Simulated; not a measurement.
Migration barriers of interstitials in covalent semiconductors: PBE bands (plane waves to 420 eV, PAW, climbing-image NEB) beside r2SCAN single points (500 eV) at the PBE geometries. Forward barriers of single hops from the lowest site run, static nuclei, no finite-size correction. The rows are a random draw from the bands that converged and passed our checks of state and shape. Saddle orders were checked for a part of the study's bands only and are not shown. Charge states are imposed.

```tsv
Defect	Route	Hop (Å), direction in the unit cell	End over start, densest mesh run (eV)	Cell and PBE mesh	r2SCAN k-points	PBE (eV)
interstitial B in silicon, charge +1	Si moves farthest	1.72 along (0.06, 0.22, 0.22)	0.53	216 sites, one k-point at (0.250, 0.250, 0.250)	same mesh	0.79
interstitial Li in silicon, charge +1	Li moves farthest	2.37 along (0.25, -0.25, -0.25)	0.00	216 sites, one k-point at (0.250, 0.250, 0.250)	same mesh	0.60
interstitial As in silicon, charge +1	Si moves farthest	1.49 along (-0.15, -0.17, 0.15)	0.07	64 sites, 2×2×2 shifted	same mesh	0.24
interstitial C in silicon, charge 0	C moves farthest	1.43 along (0.05, -0.25, 0.05)	0.00	216 sites, one k-point at (0.250, 0.250, 0.250)	same mesh	0.54
interstitial P in silicon, charge +1	P moves farthest	1.93 along (-0.25, 0.00, -0.25)	0.00	64 sites, 2×2×2 shifted	same mesh	0.72
interstitial Cu in silicon, charge +1	Cu moves farthest	2.35 along (-0.25, 0.25, -0.25)	0.00	216 sites, one k-point at (0.250, 0.250, 0.250)	same mesh	0.10
```

### Question
What does r2SCAN give for each row, and how does it differ from PBE over these rows?

### Answer
In the order of the rows: 0.56, 0.63, 0.12, 0.69, 0.76, 0.03 eV. Against PBE it lies higher in 3 of 6 rows and lower in 3 (differences over 0.03 eV). The mean difference is -0.03 eV (median -0.02) and the mean size 0.11 eV; the largest, -0.23 eV, is in row 1.
